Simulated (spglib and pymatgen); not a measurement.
```cif
data_Mg6Tl2
_chemical_formula_sum 'Mg6 Tl2'
_space_group_name_H-M_alt 'P63/mmc'
_space_group_IT_number 194
_space_group_name_Hall '-P 6c 2c'
_cell_length_a 6.31399
_cell_length_b 6.31399
_cell_length_c 5.17041
_cell_angle_alpha 90.000
_cell_angle_beta 90.000
_cell_angle_gamma 120.000
loop_
_atom_site_label
_atom_site_type_symbol
_atom_site_symmetry_multiplicity
_atom_site_Wyckoff_symbol
_atom_site_fract_x
_atom_site_fract_y
_atom_site_fract_z
_atom_site_occupancy
Mg1 Mg 6 h 0.16593 0.33185 0.25000 1
Tl1 Tl 2 d 0.66667 0.33333 0.25000 1
```

**Question.** Do the factor-group analysis of the Γ-point phonons.

**Answer.** Point group 6/mmm, 8 atoms in the primitive cell, 24 modes. Γ = A1g + A2g + 2B1g + E1g + 3E2g + 2A2u + B1u + B2u + 3E1u + E2u. Acoustic: A2u + E1u. IR active: A2u + 2E1u. Raman active: A1g + E1g + 3E2g. Silent: A2g + 2B1g + B1u + B2u + E2u. (Labels as in phonopy's character tables, standard setting.)

Structure: Materials Project mp-864938, relaxed with DFT. By spglib and pymatgen, symprec 0.01 Å.
